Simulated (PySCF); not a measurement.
Ligand exchange on a metal centre used in film growth or etching (W F-CH3). Isolated molecules, 0 K electronic values unless said otherwise. One relaxed conformer stands for each flexible species; it need not be the lowest.

Calculation: B3LYP-D3(BJ)/def2-TZVP // r2SCAN-D4/def2-SVP run with PySCF. All candidates: neutral, multiplicity 1. B3LYP has the VWN-RPA correlation part, as in Gaussian. 

```yaml
HOMO–LUMO gap: 4.66 eV
HOMO: -7.24 eV
LUMO: -2.58 eV
```

### Question
Which member has these values?
A. [W(F)6]
B. [W(F)4(CH3)2]
C. [W(F)5(CH3)]
D. [W(F)(CH3)5]

### Answer
D, [W(F)(CH3)5]. The others give [W(F)4(CH3)2]: 4.60 eV, -8.49 eV, -3.89 eV; [W(F)5(CH3)]: 5.17 eV, -9.61 eV, -4.45 eV; [W(F)6]: 7.47 eV, -12.47 eV, -5.00 eV
